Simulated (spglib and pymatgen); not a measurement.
Here is the system:

```xyz
18
Lattice="4.5369 0.0000 0.0000 0.0000 4.5369 0.0000 0.0000 0.0000 8.7034" Properties=species:S:1:pos:R:3 pbc="T T T"
Li     0.0000     0.0000     2.9385
Li     0.0000     0.0000     5.7650
Li     2.2684     2.2684     7.2902
Li     2.2684     2.2684     1.4133
Mn     0.0000     0.0000     0.0000
Mn     2.2684     2.2684     4.3517
F      0.8706     3.6663     1.3328
F      3.6663     0.8706     7.3707
F      3.1390     3.1390     5.6845
F      1.3979     1.3979     3.0190
F      3.6663     0.8706     1.3328
F      0.8706     3.6663     7.3707
F      1.3979     1.3979     5.6845
F      3.1390     3.1390     3.0190
F      0.9848     3.5521     4.3517
F      3.5521     0.9848     4.3517
F      3.2533     3.2533     0.0000
F      1.2836     1.2836     0.0000
```

Find the space group, the conventional cell and the occupied Wyckoff positions.

Tetragonal, point group 4/mmm, Pearson symbol tP18; the primitive cell holds 18 atoms. Sites, in one of the equivalent choices of origin:

Space group P4₂/mnm (No. 136); a = 4.537 Å, b = 4.537 Å, c = 8.703 Å, α = 90.00°, β = 90.00°, γ = 90.00°

| atom | site | symmetry | x | y | z |
|---|---|---|---|---|---|
| Li | 4e | 2.mm | 0.0000 | 0.0000 | 0.3376 |
| Mn | 2a | m.mm | 0.0000 | 0.0000 | 0.0000 |
| F | 8j | ..m | 0.3081 | 0.3081 | 0.3469 |
| F | 4f | m.2m | 0.2829 | 0.2829 | 0.0000 |

Structure: Materials Project mp-754966, relaxed with DFT. (spglib and pymatgen; tolerance 0.01 Å.)
